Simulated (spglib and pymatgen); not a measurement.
Input:

```
Tl2Hg3Te4
1.0
    6.61334    -3.74818     0.00000
    6.61334     3.74818     0.00000
   -6.37704     0.00000    12.81129
Tl Hg Te
4 6 8
Direct
  0.20013   0.52655   0.95347
  0.79987   0.47345   0.04653
  0.47345   0.79987   0.54653
  0.52655   0.20013   0.45347
  0.11185   0.88815   0.25000
  0.88815   0.11185   0.75000
  0.47065   0.20041   0.15160
  0.52935   0.79959   0.84840
  0.79959   0.52935   0.34840
  0.20041   0.47065   0.65160
  0.17756   0.48678   0.26642
  0.82244   0.51322   0.73358
  0.51322   0.82244   0.23358
  0.48678   0.17756   0.76642
  0.96609   0.19547   0.43453
  0.03391   0.80453   0.56547
  0.80453   0.03391   0.06547
  0.19547   0.96609   0.93453
```

### Question
Determine the space group and list the independent atoms.

### Answer
Monoclinic, point group 2/m, Pearson symbol mS36; the primitive cell holds 18 atoms. Sites, in one of the equivalent choices of origin:

Space group C2/c (No. 15); a = 13.227 Å, b = 7.496 Å, c = 14.311 Å, α = 90.00°, β = 116.46°, γ = 90.00°

```tsv
atom	site	symmetry	x	y	z
Tl	8f	1	0.1367	0.6632	0.0465
Hg	4e	2	0.0000	0.1119	0.2500
Hg	8f	1	0.3355	0.1351	0.1516
Te	8f	1	0.1678	0.3454	0.2336
Te	8f	1	0.4192	0.3853	0.0655
```

The structure is the DFT-relaxed one (GGA, GGA+U or r2SCAN) of Materials Project entry mp-1190100. (spglib and pymatgen; tolerance 0.01 Å.)
